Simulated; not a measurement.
## 2H-VOS monolayer in a perpendicular field

What dipole does a perpendicular field induce in the 2H-VOS monolayer? A positive field points along +c.

Calculated with an electronic-structure code; plane-wave DFT, PBE-D3(BJ), built-in PAW.

Most raw output is cut from this account.

## 1. The starting structure

The cell holds 3 atoms: 1 S, 1 V and 1 O. Its edges and angles: a = 2.993 Å, b = 2.993 Å, c = 36.649 Å, α = 90.0°, β = 90.0°, γ = 120.0°. Vacuum lies along c.

## 2. Relaxing the slab

The starting cell is a guess, so the in-plane lattice and the atoms are relaxed first, with the slab cut off from its images along the normal.

The input, input.yaml:

```yaml
crystal:
  lattice:
    - [2.992714, 0.0, 0.0]
    - [-1.496357, 2.5917663503, 0.0]
    - [0.0, 0.0, 36.6488884913]
  atoms:
    - { symbol: S, position: [0.3333333333, 0.6666666667, 0.4611326754] }
    - { symbol: V, position: [0.0, 0.0, 0.508411951], spin: 1.0 }
    - { symbol: O, position: [0.3333333333, 0.6666666667, 0.5388673246] }
  periodic: [true, true, false]
magnetization:
  spin_polarized: true
kpoints:
  mp_grid: { grid: [12, 12, 1] }
hamiltonian:
  xc: pbe
  dispersion: d3bj
scf:
  occupations: { method: fermi_dirac, width: 0.05 }
  convergence: { dr2_threshold: 1.0e-09 }
relax:
  f_tol: 0.004
  max_steps: 90
  cell: {}
output:
  write_potential: true
  write_density: true
  volumetric_format: npy
```

Launch:

```
> dft run input.yaml --threads 2 --pin off --max-ram 3072MiB --backend cpu --events-out ev --progress --plain --runs-dir out
```

Run time: 60 s. Hardware: 2 threads of Intel Xeon Platinum 8488C (Sapphire Rapids), shared host; peak memory 0.68 GiB; 2 min of CPU time.

The steps of the relaxation:

```csv
step,energy less that of the first step (eV),largest force component (eV/Å),volume (Å³)
1,0.0000,2.6082,284.26
2,-0.3054,0.6056,288.09
3,-0.3874,0.0556,274.74
4,-0.3893,0.0324,272.65
5,-0.3893,0.0028,272.77
6*,-0.3866,0.0027,272.77
7,-0.3867,0.0007,272.58
8*,-0.3866,0.0007,272.58
```

Relaxation steps marked * repeat the geometry before them on a plane-wave basis chosen anew for their cell, so energy and pressure can jump there.

The run keeps the 6 symmetry operations that it works with, so distortions that break them were not tested.

```csv
cell as run,before,after,change
a (Å),2.993,2.931,-2.1 %
b (Å),2.993,2.931,-2.1 %
```

The atoms that moved most (Å, along periodic axes as changes of fractional coordinates times the final cell, across vacuum about the mean position):

```csv
atom,dx,dy,dz,length
O3,0.000,0.000,-0.129,0.129
S1,0.000,0.000,0.118,0.118
V2,0.000,0.000,0.010,0.010
```

Final coordinates:

```
S V O
1.0
     2.93057    0.00000    0.00000
    -1.46529    2.53795    0.00000
     0.00000    0.00000   36.64889
S V O
1 1 1
Direct
  0.33333 0.66667 0.46436
  0.00000 0.00000 0.50870
  0.33333 0.66667 0.53536
```

This step gave:

```
energy at zero smearing : -4384.4646 eV
total moment            : 0.6967 μB
site moments            : -0.03335, 0.4577, 0.05844 μB
```

Site moment by atom:

```csv
atom,site moment (μB)
S1,-0.033
V2,0.458
O3,0.058
```

The lattice constant a goes from 2.993 to 2.931 Å.

## 3. Atoms held, field 0

A sawtooth potential applies the field, turning back in the middle of the vacuum. With the dipole correction the typed value is the field outside the slab. The induced dipole is small, so the SCF threshold is tight.

The cell differs from the one that the last finished run ended in (c 36.649 → 20.602 Å).

The input, input.yaml:

```yaml
crystal:
  lattice:
    - [2.9305723009, 0.0, 0.0]
    - [-1.4652861504, 2.5379500602, 0.0]
    - [0.0, 0.0, 20.6020155733]
  atoms:
    - { symbol: S, position: [0.3333333333, 0.6666666667, 0.436850461], spin: -0.03 }
    - { symbol: V, position: [0.0, 0.0, 0.5157229517], spin: 0.46 }
    - { symbol: O, position: [0.3333333333, 0.6666666667, 0.563149539], spin: 0.06 }
magnetization:
  spin_polarized: true
kpoints:
  mp_grid: { grid: [18, 18, 1] }
  band_path:
    path: [[0, 0, 0], [0.5, 0, 0], [0.33333333, 0.33333333, 0], [0, 0, 0]]
    npoints: 16
hamiltonian:
  xc: pbe
  dispersion: d3bj
scf:
  occupations: { method: fermi_dirac, width: 0.02585 }
  convergence: { dr2_threshold: 1.0e-10 }
efield:
  axis: 3
  dipole_correction: true
  ramp_position: 0.97
  ramp_width: 0.06
  amplitude: 0
output:
  dos: { projected: true, e_range: [-6, 5] }
  write_potential: true
  write_density: true
  volumetric_format: npy
  elf: true
```

Elapsed: 15 s, on 2 threads; peak memory 0.6 GiB; 29 s of CPU time.

This step gave:

```yaml
energy_at_zero_smearing: -4384.4625 eV
total_moment: 0.6705 μB
site_moments: -0.03187, 0.4426, 0.05376 μB
work_function_upper_face: 6.331 eV
work_function_lower_face: 5.456 eV
dipole_along_the_normal: -0.03597 e·Å
step_between_the_vacuum_levels: 0.8751 eV
```

Running mean over a fixed 2.7 Å (it still follows the layers) of the planar mean; the ramp of the sawtooth is left out. Electron's electrostatic potential energy less the Fermi level against z:

```csv
z (Å),electron's electrostatic potential energy less the Fermi level (eV)
2.86,5.46
3.29,5.46
3.72,5.46
4.01,5.46
4.44,5.46
4.86,5.46
5.29,5.45
5.72,5.44
6.01,5.42
6.44,5.30
6.87,4.85
7.30,3.31
7.73,0.928
8.15,-1.39
8.44,-2.59
8.87,-4.65
9.30,-7.18
9.73,-9.21
10.16,-9.89
10.44,-9.59
10.87,-8.26
11.30,-6.52
11.73,-4.05
12.16,-1.16
12.45,0.756
12.88,3.51
13.31,5.46
13.73,6.18
14.16,6.30
14.59,6.32
14.88,6.33
15.31,6.33
15.74,6.33
16.17,6.33
16.60,6.33
16.88,6.33
17.31,6.33
17.74,6.33
```

The density of states has structure finer than the step of the table below, so its rows give means over 0.25 eV, whole bins alone (the curve runs from -6 to 1.99 eV). Peaks (eV: height): total -4.680: 6.39, -4.570: 8.67, -4.400: 6.98, -2.030: 8.94, -1.920: 7.22, 0.040: 9.23, 1.830: 7.92; up -4.700: 5.77, -4.570: 3.93, -2.140: 3.51, -2.030: 6.21, -0.540: 6.33, 1.360: 3.57, 1.530: 5.39; down -5.640: 3.58, -5.120: 3.46, -4.570: 4.74, -4.400: 5.41, -1.920: 6.37, 0.040: 8.98, 1.830: 6.77.

The density of states by energy, zero at the Fermi level; means over each step; values in states/eV a cell:

```csv
energy (eV),total,up,down
-5.75,3.83,1.72,2.10
-5.50,2.21,0.745,1.47
-5.25,2.86,2.01,0.852
-5.00,1.72,0.272,1.44
-4.75,3.41,2.69,0.718
-4.50,5.36,2.04,3.32
-4.25,3.27,1.30,1.97
-4.00,1.57,0.774,0.801
-3.75,0.908,0.430,0.478
-3.50,0.703,0.345,0.358
-3.25,0.680,0.350,0.330
-3.00,0.817,0.462,0.355
-2.75,1.70,0.822,0.880
-2.50,0.901,0.484,0.417
-2.25,3.28,1.93,1.36
-2.00,4.55,1.96,2.58
-1.75,1.76,0.998,0.767
-1.50,2.02,0.970,1.05
-1.25,1.01,0.443,0.568
-1.00,0.407,0.0107,0.396
-0.75,0.0770,0,0.0770
-0.50,2.66,2.66,0
-0.25,0.401,0.401,0
0.00,3.24,0.262,2.98
0.25,0.768,0.210,0.559
0.50,0.477,0.196,0.281
0.75,0.560,0.345,0.215
1.00,0.893,0.704,0.189
1.25,1.70,1.56,0.135
1.50,3.12,2.61,0.516
1.75,3.98,1.38,2.60
```

Projected DOS per atom over height of the atomic layer and energy from the Fermi level. Layers: S V O from below.

Values in states/eV, 22 rows by 3 columns, each cell a mean:
```
0.65 2.33 0.19
0.50 2.10 0.14
0.09 0.91 0.09
0.03 0.43 0.09
0.02 0.41 0.14
0.11 1.70 0.34
0.09 0.99 0.26
0.08 0.66 0.12
0.22 0.37 0.01
0.87 0.79 0.07
1.51 0.77 0.47
2.06 0.73 0.75
0.65 0.24 0.24
0.69 0.24 0.23
0.42 0.13 0.11
0.46 0.12 0.21
0.53 0.17 0.92
0.52 0.86 2.79
0.66 0.89 2.18
0.60 0.55 1.13
0.69 0.59 1.15
0.97 0.99 1.71
```
Columns: height of the atomic layer (Å) from 9 to 11.6 (not evenly spaced); rows upwards: energy from the Fermi level (eV) from -5.96 to 1.96.

Projected DOS per atom, spin up over height of the atomic layer and energy from the Fermi level. Layers: S V O from below.

Ten even steps from '_' (0.01 states/eV) to '@' (1.75 states/eV), each cell a mean:
```
..==__
::@@__
__==__
__..__
______
______
__++..
__--__
______
::::__
--::__
**::::
..____
::____
..____
..____
..__..
....**
::--%%
....::
....::
::--++
```
Columns: height of the atomic layer (Å) from 9 to 11.6 (not evenly spaced); rows upwards: energy from the Fermi level (eV) from -5.96 to 1.96.

Projected DOS per atom, spin down over height of the atomic layer and energy from the Fermi level. Layers: S V O from below.

Ten even steps from '0' (0.00 states/eV) to '9' (1.74 states/eV), each cell a mean:
```
280
020
000
000
010
081
000
000
110
220
521
411
200
100
100
100
103
139
113
213
113
224
```
Columns: height of the atomic layer (Å) from 9 to 11.6 (not evenly spaced); rows upwards: energy from the Fermi level (eV) from -5.96 to 1.96.

Deep bands are left out, so band numbers here count from the lowest band kept and differ from the log's. The electronic bands at the labelled points (eV, zero at the Fermi level; # counts the bands kept):

```csv
point,up #5,up #6,up #7,up #8,down #5,down #6,down #7,down #8
Γ,-1.11,-1.11,0.76,2.29,-0.80,-0.80,1.32,2.57
halfway,-2.28,-1.54,-0.26,1.49,-2.21,-1.31,0.29,1.86
M,-2.13,-1.49,-0.52,1.22,-2.03,-1.40,0.03,1.84
halfway,-3.00,-2.07,-0.46,0.95,-2.92,-1.96,0.12,1.60
K,-3.99,-2.05,-0.59,0.73,-3.92,-1.94,0.03,1.40
halfway,-2.47,-1.91,-0.36,1.37,-2.35,-1.76,0.19,1.77
Γ,-1.11,-1.11,0.76,2.29,-0.80,-0.80,1.32,2.57
```

Site moment by atom:

```csv
atom,site moment (μB)
S1,-0.032
V2,0.443
O3,0.054
```

Spin density in the ca plane at fractional y = 0.667, with atoms of S and O within 0.2 Å of it.

Values in units of 1e-2 e/Å³, 5 rows by 16 columns, each cell a mean:
```
 0.0  0.0  0.0  0.0  0.0 -0.1  0.1  5.6  1.9  0.1  0.0  0.0  0.0  0.0  0.0  0.0
 0.0  0.0  0.0  0.0  0.0 -0.2 -0.2  3.4  1.1  0.2  0.0  0.0  0.0  0.0  0.0  0.0
 0.0  0.0  0.0  0.0 -0.1 -0.6 -0.8  0.3  3.1  1.4  0.0  0.0  0.0  0.0  0.0  0.0
 0.0  0.0  0.0  0.0 -0.1 -0.5 -0.7  0.0  5.3  2.3  0.0  0.0  0.0  0.0  0.0  0.0
 0.0  0.0  0.0  0.0  0.0 -0.4 -0.5  2.0  0.9  0.3  0.0  0.0  0.0  0.0  0.0  0.0
```
Columns run along c (16.0 Å, from fractional 0.15 to 0.93 of the cell), rows up along a (2.9 Å). Atoms in or near the plane, at fractional coordinates: S at (0.44, 0.33), O at (0.56, 0.33).

Electrostatic potential energy in the ca plane at fractional y = 0.667, with atoms of S and O within 0.2 Å of it. With pseudopotentials it is smooth inside the atoms' cores, unlike the true potential.

Values in eV, 5 rows by 16 columns, each cell a mean:
```
  4   4   4   4   4   4   2  -1 -12 -12   2   4   4   4   4   4
  4   4   4   4   4   4   0  -9  -8  -8   1   4   4   4   4   4
  4   4   4   4   4   4 -12 -35  -8 -19 -17   4   4   4   4   4
  4   4   4   4   4   4 -15 -35  -9 -24 -22   4   4   4   4   4
  4   4   4   4   4   4  -3 -19  -6  -9  -2   4   4   4   4   4
```
Columns run along c (16.0 Å, from fractional 0.09 to 0.86 of the cell; values clipped at the 3rd and 97th percentile), rows up along a (2.9 Å). Atoms in or near the plane, at fractional coordinates: S at (0.44, 0.33), O at (0.56, 0.33).

Valence density in the ca plane at fractional y = 0.667, with atoms of S and O within 0.2 Å of it. It is the smooth field of the valence electrons, not physical close to the nuclei.

Ten steps, logarithmic in the rise over the least value, from '0' (0.0 e/Å³) to '9' (6.6 e/Å³), each cell a mean:
```
00000000000000000123333444322100000000000000
00000000000000000123333454321100000000000000
00000000000000001234544444443210000000000000
00000000000000001355665435676420000000000000
00000000000000002465465446898620000000000000
00000000000000002465465446899620000000000000
00000000000000001356665435787420000000000000
00000000000000001234554344444210000000000000
```
Columns run along c (16.0 Å, from fractional 0.09 to 0.86 of the cell), rows up along a (2.9 Å). Atoms in or near the plane, at fractional coordinates: S at (0.44, 0.33), O at (0.56, 0.33).

The work function of the upper face is 6.33 eV.

## 4. Atoms held, field 0.1 V/Å

Changes to input.yaml since step 3:

```diff
@@ -27,5 +27,4 @@
   ramp_width: 0.06
-  amplitude: 0
+  amplitude: 0.1
 output:
-  dos: { projected: true, e_range: [-6, 5] }
   write_potential: true
@@ -33,2 +32 @@
   volumetric_format: npy
-  elf: true
```

Elapsed: 15 s, on 2 threads; peak memory 0.59 GiB.

The dipole is -0.0187 e·Å, 0.0173 e·Å from its value without field.

## 5. Single point, field -0.1 V/Å

Changes to input.yaml since step 4:

```diff
@@ -27,3 +27,3 @@
   ramp_width: 0.06
-  amplitude: 0.1
+  amplitude: -0.1
 output:
```

Elapsed: 15 s, on 2 threads; peak memory 0.56 GiB.

The dipole is -0.0532 e·Å, -0.0173 e·Å from its value without field.

## 6. Response, atoms held

This step: plane-wave DFT, PBE-D3(BJ), built-in PAW; response to a field along the normal, atoms held.

The dipoles give the slope, and the difference of two potentials shows where the field is screened.

Numbers from this step:

```yaml
equivalent_conductor_thickness_p_eps_0ae: 4.204 Å
distance_between_the_outer_atoms: 2.602 Å
```

Table of dipole of the cell by applied field:

```csv
applied field (V/Å),dipole of the cell (e·Å)
-0.1000,-0.0532
0.0000,-0.0360
0.1000,-0.0187
```

The total moment by applied field:

```csv
applied field (V/Å),total moment (μB)
-0.1000,0.671
0.0000,0.670
0.1000,0.670
```

Local field over the applied field, running mean. From the potentials at -0.1 and 0.1 V/Å; running mean over 2.5 Å. Local field over applied field against z:

```csv
z (Å),local field over applied field
4.5,0.999
5.0,0.997
5.5,0.991
6.0,0.971
6.5,0.920
7.0,0.813
7.5,0.655
8.0,0.476
8.5,0.292
9.0,0.151
9.5,0.0774
10.0,0.0469
10.5,0.0672
11.0,0.146
11.5,0.276
12.0,0.437
12.5,0.622
13.0,0.786
13.5,0.909
14.0,0.971
14.5,0.992
15.0,0.998
15.5,0.999
16.0,1.000
16.5,1.000
```

Electrons, planar mean, per unit field. Table of induced electron density by z:

z (Å), induced electron density (e/Å³ per V/Å) and a bar from the least value:
```
     4.01    0.00000 ################
     4.44    0.00000 ################
     4.86    0.00001 ################
     5.29    0.00002 ################
     5.72    0.00007 ################
     6.15    0.00018 ################
     6.58    0.00045 #################
     7.01    0.00108 ####################
     7.44    0.00228 #########################
     7.87    0.00363 ##############################
     8.30    0.00298 ###########################
     8.73    0.00096 ###################
     9.16    0.00150 ######################
     9.59   -0.00011 ###############
    10.01   -0.00158 #########
    10.59    0.00143 #####################
    11.02   -0.00064 #############
    11.45   -0.00203 ########
    11.87   -0.00258 #####
    12.30   -0.00391 
    12.73   -0.00220 #######
    13.16   -0.00089 ############
    13.59   -0.00032 ##############
    14.02   -0.00011 ###############
    14.45   -0.00003 ###############
    14.88   -0.00001 ################
    15.31    0.00000 ################
    15.74    0.00000 ################
    16.17    0.00000 ################
    16.60    0.00000 ################
```

By hand: between -0.1 and 0.1 V/Å the dipole changes by 0.03456 e·Å, a slope of 0.1728 e·Å²/V. A perfect conductor of thickness t has p = ε₀AEt, so t = 180.95 × 0.1728 / 7.438 = 4.20 Å (e/ε₀ = 180.95 V·Å, A in Å²).

The induced dipole is that of a conductor 4.20 Å thick.

## 7. Results

```
gap without field                          : none
work function, upper face                  : 6.33 eV
step between the vacuum levels             : 0.875 eV
equivalent conductor thickness, atoms held : 4.20 Å
```

What this shows: The induced dipole equals that of a perfect conductor 4.20 Å thick, while the outer atoms lie 2.60 Å apart. The two faces differ: the vacuum level above lies 0.88 eV higher than the one below. There is no gap over 0.03 eV, with or without the field. For an open d or f shell that can be the fault of a semilocal functional without a Hubbard term. The magnetic order is the one reached from the typed start; other orders were not compared.

[Logs are printed without paths, hosts, clocks, repeated set-up lines and the standing remarks that a program may print on its own settings, such as how far it seeks lower states.]

[Hosts, paths, dates, database ids (printed as entryN), source tags and the programs' standing remarks are cut or masked in the printed files.]

[Maps of the electrostatic potential energy from the program leave out the sawtooth potential of an applied field or a dipole correction, so their vacuum need not be flat; planar profiles and work functions include it.]

[The density of states shown here was stored with 400 of the rows of the run's finer table, so its peaks can read low, often by over a quarter, or be missed, and its means over a window can be off by a tenth or more.]
